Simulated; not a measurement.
## LiMnSbO4: paramagnetic NMR shifts

Aim: the shifts that the unpaired electrons of Mn give to the NMR lines of 7Li, 17O and 121Sb in LiMnSbO4 at 320 K.

Main program and level: unnamed code; DFT, PBEsol+U, plane-wave PAW, default files (PAW set soft_2), collinear spin, scalar-relativistic.

## 1. The starting structure

The structure is orthorhombic, space group Imma (No. 74). The conventional cell has a = 6.243 Å, b = 6.272 Å, c = 9.046 Å, α = 90.00°, β = 90.00°, γ = 90.00°. Nearest to Sb lie 6 O at 1.96 to 2.07 Å. Nearest to Mn lie 6 O at 2.18 to 2.27 Å. Nearest to O lie 1 Sb at 1.96 Å and 1 Li at 1.99 Å and 2 Mn at 2.18 Å. Nearest to O lie 2 Sb at 2.07 Å and 1 Mn at 2.27 Å and 1 Li at 2.28 Å. Nearest to Li lie 4 O at 1.99 to 2.28 Å. Farther neighbours and most contacts between anions are not listed.

Structure file:

```cif
data_structure
_symmetry_space_group_name_H-M 'Imma'
_symmetry_Int_Tables_number 74
_cell_length_a 6.2430
_cell_length_b 6.2718
_cell_length_c 9.0464
_cell_angle_alpha 90.000
_cell_angle_beta 90.000
_cell_angle_gamma 90.000
_cell_volume 354.21
loop_
_atom_site_label
_atom_site_type_symbol
_atom_site_symmetry_multiplicity
_atom_site_Wyckoff_symbol
_atom_site_fract_x
_atom_site_fract_y
_atom_site_fract_z
_atom_site_occupancy
Sb1 Sb 4 c 0.75000 0.75000 0.75000 1
Mn1 Mn 4 a 0.00000 0.00000 0.00000 1
O1 O 8 i 0.73705 0.75000 0.53363 1
O2 O 8 h 0.50000 0.96717 0.75021 1
Li1 Li 4 e 0.50000 0.25000 0.90853 1
```

The cell is a computed entry of the Materials Project; it need not be the form that is stable at ambient conditions. The atoms were relaxed beforehand at this level of theory at fixed cell, with all moments parallel.

## 2. Saturated spin state

With all Mn moments parallel, the spin density at each nucleus is that of the fully magnetised paramagnet. A Hubbard U holds the open shell closer to the ion than the plain functional does, which changes how much spin reaches the ligands.

The input, input.yaml:

```yaml
crystal:
  lattice:
    - [-3.1214925176, 3.1359135, 4.5232056926]
    - [3.1214925176, -3.1359135, 4.5232056926]
    - [3.1214925176, 3.1359135, -4.5232056926]
  atoms:
    - { symbol: Sb, position: [0.0, 0.5, 0.0] }
    - { symbol: Sb, position: [0.0, 0.0, 0.5] }
    - { symbol: Mn, position: [0.5, 0.0, 0.5], spin: 5.0 }
    - { symbol: Mn, position: [0.0, 0.0, 0.0], spin: 5.0 }
    - { symbol: O, position: [0.7836302005, 0.2706761294, 0.9870459289] }
    - { symbol: O, position: [0.7836302005, 0.7965842715, 0.5129540711] }
    - { symbol: O, position: [0.2163697995, 0.7293238706, 0.0129540711] }
    - { symbol: O, position: [0.2163697995, 0.2034157285, 0.4870459289] }
    - { symbol: O, position: [0.2173762095, 0.250205216, 0.9671709935] }
    - { symbol: O, position: [0.7830342225, 0.250205216, 0.5328290065] }
    - { symbol: O, position: [0.2169657775, 0.749794784, 0.4671709935] }
    - { symbol: O, position: [0.7826237905, 0.749794784, 0.0328290065] }
    - { symbol: Li, position: [0.6585250384, 0.4085250384, 0.25] }
    - { symbol: Li, position: [0.3414749616, 0.5914749616, 0.75] }
magnetization:
  spin_polarized: true
kpoints:
  mp_grid: { grid: [5, 5, 5] }
scf:
  lower_state_search: "off"
  occupations: { method: fermi_dirac, width: 0.02 }
hamiltonian:
  xc: pbesol
  hubbard: [{ species: Mn, l: d, u_eff: 3.9 }]
output:
  efg:
    contact_densities: true
    quadrupole_moments_barn: { Sb: -0.543, Mn: 0.33, O: -0.02558, Li: -0.0401 }
  forces: false
  write_density: true
  write_potential: true
  elf: true
  volumetric_format: npy
```

Started as:

```
dft run input.yaml --threads 4 --pin off --max-ram 8192MiB --backend cpu --events-out ev --progress --plain --runs-dir out
```

Numbers of over 12 decimals in the logs are rounded to 6 here.

Log:

```text
[a pick of lines, long numbers rounded; other set-up, energy and force rows are left out]
Functional definition: PBEsol
Crystal: 14 atoms, lattice volume = 177.106 Å³
Basis set: ecut = 420 eV, 3495 PW (Γ)
Symmetry: 8 space group operations
Magnetic group: BNS 74.554 (UNI 652), of the structure as read, at distance tolerance 5.6e-5 Å
k-points: 27 of 125
Functional: x = pbesol(κ = 0.804, μ = 0.123457), c = pbesol(β = 0.046)
SCF iter   1: F=—  HF=-25458.168510 eV  |F-HF|=—  |Δ(HF+E_count)|=         —  Δρ=1.32e-1 (↑7.40e-2 ↓1.32e-1)  dr2=8.78e1  dr2_m=1.88e0  M=8.827 μB ∫|m|=8.828 μB  β_m=0.30  ethr=3.10e-3  ⟨swp⟩=5.6  Hψ=15693  notcnv=0  defer=83
preconditioner: auto → Kerker (q_TF=auto, 2.535 Å⁻¹)  [metal: Δε(μ)=0.009 eV  Ē_g=12.774 eV  σ=0.020 eV  W_gap=0.11  n_scr=58 (ndim 8)  ℏωp=24.0 eV  f_vac=0.029  D(μ)=8.34/eV (n_scr^D=64)]
SCF iter   2: F=—  HF=-25449.047722 eV  |F-HF|=—  |Δ(HF+E_count)|=    9.12e0  Δρ=3.16e-2 (↑3.16e-2 ↓2.67e-2)  dr2=8.75e0  dr2_m=5.58e-2  M=10.000 μB ∫|m|=10.003 μB  β_m=0.30  ethr=3.10e-3  ⟨swp⟩=3.4  Hψ=8849  notcnv=0  defer=543
preconditioner: auto → Resta (q_TF=auto, 2.535 Å⁻¹)  ε∞=4.3  [insulator: Δε(μ)=1.668 eV  Ē_g=13.217 eV  σ=0.020 eV  W_gap=1.00  n_scr=58 (ndim 8)  ℏωp=24.0 eV  f_vac=0.031  D(μ)=0.00/eV (n_scr^D=0)  ε∞_Penn≈4.3]
SCF iter   3: F=—  HF=-25447.445756 eV  |F-HF|=—  |Δ(HF+E_count)|=    1.60e0  Δρ=2.01e-2 (↑2.01e-2 ↓1.77e-2)  dr2=3.86e0  dr2_m=2.73e-2  M=10.000 μB ∫|m|=10.004 μB  β_m=0.30  ethr=3.10e-3  ⟨swp⟩=2.3  Hψ=5376  notcnv=0  defer=535
SCF iter   4: F=—  HF=-25446.842889 eV  |F-HF|=—  |Δ(HF+E_count)|=   6.03e-1  Δρ=1.43e-2 (↑1.43e-2 ↓1.33e-2)  dr2=1.89e0  dr2_m=1.24e-2  M=10.000 μB ∫|m|=10.006 μB  β_m=0.65  ethr=3.10e-3  ⟨swp⟩=1.8  Hψ=5127  notcnv=0  defer=521
SCF iter   5: F=—  HF=-25446.421370 eV  |F-HF|=—  |Δ(HF+E_count)|=   4.22e-1  Δρ=2.53e-3 (↑2.40e-3 ↓2.53e-3)  dr2=7.57e-2  dr2_m=1.07e-3  M=10.000 μB ∫|m|=10.010 μB  β_m=0.70  ethr=1.66e-3  ⟨swp⟩=3.6  Hψ=7267  notcnv=0  defer=494
SCF iter   6: F=—  HF=-25446.429979 eV  |F-HF|=—  |Δ(HF+E_count)|=   8.61e-3  Δρ=2.66e-3 (↑2.66e-3 ↓1.70e-3)  dr2=2.82e-2  dr2_m=9.78e-4  M=10.000 μB ∫|m|=10.008 μB  β_m=0.73  ethr=6.64e-5  ⟨swp⟩=3.5  Hψ=8532  notcnv=0  defer=497
SCF iter   7: F=—  HF=-25446.432254 eV  |F-HF|=—  |Δ(HF+E_count)|=   2.27e-3  Δρ=1.02e-3 (↑1.00e-3 ↓1.02e-3)  dr2=7.56e-3  dr2_m=3.35e-5  M=10.000 μB ∫|m|=10.008 μB  β_m=0.66  ethr=2.47e-5  ⟨swp⟩=2.9  Hψ=6334  notcnv=0  defer=497
SCF iter   8: F=—  HF=-25446.432358 eV  |F-HF|=—  |Δ(HF+E_count)|=   1.05e-4  Δρ=4.64e-4 (↑4.64e-4 ↓3.23e-4)  dr2=1.18e-3  dr2_m=3.82e-5  M=10.000 μB ∫|m|=10.007 μB  β_m=0.79  ethr=6.63e-6  ⟨swp⟩=2.0  Hψ=5805  notcnv=0  defer=497
SCF iter   9: F=—  HF=-25446.433436 eV  |F-HF|=—  |Δ(HF+E_count)|=   1.08e-3  Δρ=1.87e-4 (↑1.87e-4 ↓1.80e-4)  dr2=2.51e-4  dr2_m=4.09e-6  M=10.000 μB ∫|m|=10.007 μB  β_m=0.76  ethr=1.04e-6  ⟨swp⟩=2.0  Hψ=5748  notcnv=0  defer=497
SCF iter  10: F=—  HF=-25446.433644 eV  |F-HF|=—  |Δ(HF+E_count)|=   2.08e-4  Δρ=1.03e-4 (↑6.42e-5 ↓1.03e-4)  dr2=3.51e-5  dr2_m=5.19e-6  M=10.000 μB ∫|m|=10.007 μB  β_m=0.72  ethr=2.20e-7  ⟨swp⟩=2.0  Hψ=5720  notcnv=0  defer=497
SCF iter  11: F=—  HF=-25446.433801 eV  |F-HF|=—  |Δ(HF+E_count)|=   1.56e-4  Δρ=5.48e-5 (↑5.48e-5 ↓2.78e-5)  dr2=6.29e-6  dr2_m=1.72e-6  M=10.000 μB ∫|m|=10.007 μB  β_m=0.86  ethr=3.08e-8  ⟨swp⟩=2.0  Hψ=5534  notcnv=0  defer=497
SCF iter  12: F=—  HF=-25446.433814 eV  |F-HF|=—  |Δ(HF+E_count)|=   1.33e-5  Δρ=6.77e-6 (↑6.77e-6 ↓6.34e-6)  dr2=4.83e-7  dr2_m=4.81e-9  M=10.000 μB ∫|m|=10.007 μB  β_m=0.93  ethr=5.52e-9  ⟨swp⟩=2.0  Hψ=5390  notcnv=0  defer=497
SCF iter  13: F=-25446.433815 eV  HF=-25446.433815 eV  |F-HF|=1.66e-8  |Δ(HF+E_count)|=   1.14e-6  Δρ=1.83e-6 (↑1.83e-6 ↓1.49e-6)  dr2=2.11e-8  dr2_m=2.63e-10  M=10.000 μB ∫|m|=10.007 μB  ethr=8.77e-11  ⟨swp⟩=11.4  Hψ=17745  notcnv=0
SCF 1 converged in 13 iterations: F = -25446.433815 eV  dr2 = 2.11e-8
SCF converged after 13 iterations
Magnetization: 10.0000 μB (62.0000 up, 52.0000 down)
Absolute magnetization: 10.0061 μB (∫|ρ↑−ρ↓|, with the PAW one-centre terms)
Per-site moments (μB) at R_I (Å): [(0.00635281, 0.808104), (0.00635281, 0.808104), (4.215021, 0.898178), (4.215021, 0.898178), (0.043074, 0.808104), (0.043074, 0.808104), (0.043074, 0.808104), (0.043074, 0.808104), (0.028514, 0.854496), (0.028514, 0.854496), (0.028514, 0.854496), (0.028514, 0.854496), (0.00159275, 0.822498), (0.00159275, 0.822498)]
Free energy (F): -25446.433815 eV
Fermi energy:    8.011150 eV
--- PAW observables at the nuclei: V_zz in 10²¹ V/m², potentials from the cell's mean, atoms counted from 1 ---
  atom   1  Sb V_zz =   -16.552357   η = 0.6427   by run symmetry: allowed   C_q = +217.3272 MHz
            electrostatic potential = -8405.345514 V   contact ρ = 1348034.642048 e/Å³   contact ρ_s (e/Å³): all electrons +3.513057, valence +3.436366
  atom   2  Sb V_zz =   -16.552357   η = 0.6427   by run symmetry: allowed   C_q = +217.3272 MHz
            electrostatic potential = -8405.345514 V   contact ρ = 1348034.642048 e/Å³   contact ρ_s (e/Å³): all electrons +3.513057, valence +3.436366
  atom   3  Mn V_zz =    +5.228213   η = 0.4167   by run symmetry: allowed   C_q = +41.7178 MHz
            electrostatic potential = -3028.273046 V   contact ρ = 87575.327874 e/Å³   contact ρ_s (e/Å³): all electrons -3.967301, valence +5.922617
  atom   4  Mn V_zz =    +5.228213   η = 0.4167   by run symmetry: allowed   C_q = +41.7178 MHz
            electrostatic potential = -3028.273046 V   contact ρ = 87575.327874 e/Å³   contact ρ_s (e/Å³): all electrons -3.967301, valence +5.922617
  atom   5  O  V_zz =    +9.268171   η = 0.0908   by run symmetry: allowed   C_q = -5.7326 MHz
            electrostatic potential = -622.768159 V   contact ρ = 2144.299602 e/Å³   contact ρ_s (e/Å³): all electrons +0.750706, valence +0.809422
  atom   6  O  V_zz =    +9.268171   η = 0.0908   by run symmetry: allowed   C_q = -5.7326 MHz
            electrostatic potential = -622.768159 V   contact ρ = 2144.299602 e/Å³   contact ρ_s (e/Å³): all electrons +0.750706, valence +0.809422
  atom   7  O  V_zz =    +9.268171   η = 0.0908   by run symmetry: allowed   C_q = -5.7326 MHz
            electrostatic potential = -622.768159 V   contact ρ = 2144.299602 e/Å³   contact ρ_s (e/Å³): all electrons +0.750706, valence +0.809422
  atom   8  O  V_zz =    +9.268171   η = 0.0908   by run symmetry: allowed   C_q = -5.7326 MHz
            electrostatic potential = -622.768159 V   contact ρ = 2144.299602 e/Å³   contact ρ_s (e/Å³): all electrons +0.750706, valence +0.809422
  atom   9  O  V_zz =    -7.384333   η = 0.9385   by run symmetry: allowed   C_q = +4.5674 MHz
            electrostatic potential = -622.134343 V   contact ρ = 2145.193954 e/Å³   contact ρ_s (e/Å³): all electrons +0.431828, valence +0.471770
  atom  10  O  V_zz =    -7.384333   η = 0.9385   by run symmetry: allowed   C_q = +4.5674 MHz
            electrostatic potential = -622.134343 V   contact ρ = 2145.193954 e/Å³   contact ρ_s (e/Å³): all electrons +0.431828, valence +0.471770
  atom  11  O  V_zz =    -7.384333   η = 0.9385   by run symmetry: allowed   C_q = +4.5674 MHz
            electrostatic potential = -622.134343 V   contact ρ = 2145.193954 e/Å³   contact ρ_s (e/Å³): all electrons +0.431828, valence +0.471770
  atom  12  O  V_zz =    -7.384333   η = 0.9385   by run symmetry: allowed   C_q = +4.5674 MHz
            electrostatic potential = -622.134343 V   contact ρ = 2145.193954 e/Å³   contact ρ_s (e/Å³): all electrons +0.431828, valence +0.471770
  atom  13  Li V_zz =    +0.107677   η = 0.5429   by run symmetry: allowed   C_q = -0.1044 MHz
            electrostatic potential = -170.564710 V   contact ρ = 92.888494 e/Å³   contact ρ_s (e/Å³): all electrons +0.007837, valence +0.007770
  atom  14  Li V_zz =    +0.107677   η = 0.5429   by run symmetry: allowed   C_q = -0.1044 MHz
            electrostatic potential = -170.564710 V   contact ρ = 92.888494 e/Å³   contact ρ_s (e/Å³): all electrons +0.007837, valence +0.007770
--- Band table (eV; the first three rows and the last of 54) ---
  k-point 0 ↑: bands = ["-72.4846", "-72.4824", "-41.4543", "-41.4474", "-41.3496", "-41.3353", "-41.3308", "-41.3181", "-36.0802", "-36.0790", "-22.2153", "-22.1767", "-22.0770", "-22.0671", "-22.0400", "-21.9384", "-21.9251", "-21.9217", "-21.9167", "-21.8674", "-12.5595", "-11.1652", "-10.7627", "-10.3088", "-10.2748", "-10.2191", "-9.9225", "-9.6453", "-2.4174", "-0.9399", "0.7732", "1.3078", "1.5337", "1.5453",  [...]
  k-point 1 ↑: bands = ["-72.4843", "-72.4825", "-41.4536", "-41.4480", "-41.3467", "-41.3349", "-41.3312", "-41.3213", "-36.0801", "-36.0792", "-22.1989", "-22.1596", "-22.0803", "-22.0624", "-22.0571", "-21.9568", "-21.9243", "-21.9175", "-21.9165", "-21.8726", "-12.4593", "-11.3837", "-10.6981", "-10.3445", "-10.2631", "-10.0915", "-10.0179", "-9.6400", "-2.1871", "-0.9230", "0.9654", "1.3512", "1.5279", "1.6565", [...]
  k-point 2 ↑: bands = ["-72.4836", "-72.4829", "-41.4517", "-41.4496", "-41.3391", "-41.3338", "-41.3324", "-41.3294", "-36.0798", "-36.0795", "-22.1556", "-22.1209", "-22.1014", "-22.0921", "-22.0437", "-22.0019", "-21.9221", "-21.9195", "-21.9029", "-21.8861", "-12.1820", "-11.7912", "-10.5152", "-10.3668", "-10.3357", "-10.2553", "-9.8349", "-9.6803", "-1.6231", "-1.0879", "1.4413", "1.5064", "1.5823", "1.6214",  [...]
  k-point 26 ↓: bands = ["-67.5142", "-67.5114", "-36.5820", "-36.5734", "-36.4738", "-36.4442", "-36.4374", "-36.4327", "-36.0774", "-36.0764", "-22.1925", "-22.1514", "-22.0724", "-22.0565", "-22.0522", "-21.9513", "-21.9171", "-21.9106", "-21.9091", "-21.8660", "-12.2571", "-11.3882", "-10.6584", "-10.4332", "-10.0387", "-9.9946", "-9.8928", "-9.4160", "-1.8529", "-0.5477", "1.2537", "1.3974", "2.1261", "2.3189",  [...]
Occupation matrices written to <dir>
```

Wall time 19 s (4 threads of Arm Neoverse V2, shared host); peak memory 1.1 GiB; 70 s of CPU time.

The cell holds 10.00 μB on 2 Mn, so S = 2.50. The contact field is B = (2μ₀/3) μB ρ_s, 7.769 T for 1 e/Å³, and A_iso = γB/(2πS) sums over all ions. The valence part leaves out the polarisation of the shells that the files keep in the core (H has none; for Li and Na most or all inner electrons count as valence):

| site | atom | atoms in cell | links to Mn | field (T) | valence part (T) | A_iso (MHz) |
| --- | --- | --- | --- | --- | --- | --- |
| Li | 13 | 2 | 6 Mn through links of 119 to 124° (6) | 0.0609 | 0.0604 | 0.403 |
| O(1) | 5 | 4 | bonded to 2 Mn at 2.18 Å | 5.83 | 6.29 | -13.5 |
| O(2) | 9 | 4 | bonded to 1 Mn at 2.27 Å | 3.36 | 3.67 | -7.75 |
| Sb | 1 | 2 | 4 Mn through links of 93 to 100° (8) | 27.3 | 26.7 | 112 |

Spin density in the ac plane of the conventional cell at fractional y = 0.250, with atoms of Sb and O and Li within 0.2 Å of it.

Ten even steps from '0' (-0.23 × 1e-2 e/Å³) to '9' (8.86 × 1e-2 e/Å³), each cell a mean:
```
21011000000011002
21000000000000001
11000000000000001
00000000000000000
00000000000000000
00000000000000000
00000000000000000
00000000000000000
00000000000000000
00000001110000000
00000001210000000
00013201210132100
00137910110595100
00013410100341100
00000100000010000
00000000000000000
00000000000000000
00000000000000000
00000000000000000
00000000000000000
00000000000000000
00021000000012100
10185200000138401
10176200000147301
```
Columns run along a (6.2 Å), rows up along c (9.0 Å), edges of the conventional cell, whose origin can differ from the input's. Atoms in or near the plane, at fractional coordinates: Sb at (0.25, 0.25), Sb at (0.75, 0.25), O at (0.24, 0.03), O at (0.76, 0.03), O at (0.26, 0.47), O at (0.74, 0.47), Li at (0.50, 0.91), Li at (0.00, 0.59).

(Part 1 of 2 ends here.)

[Logs are printed without paths, hosts, clocks, repeated set-up lines and the standing remarks that a program may print on its own settings, such as how far it seeks lower states.]

[Hosts, paths, dates, database ids (printed as entryN), source tags and the programs' standing remarks are cut or masked in the printed files.]
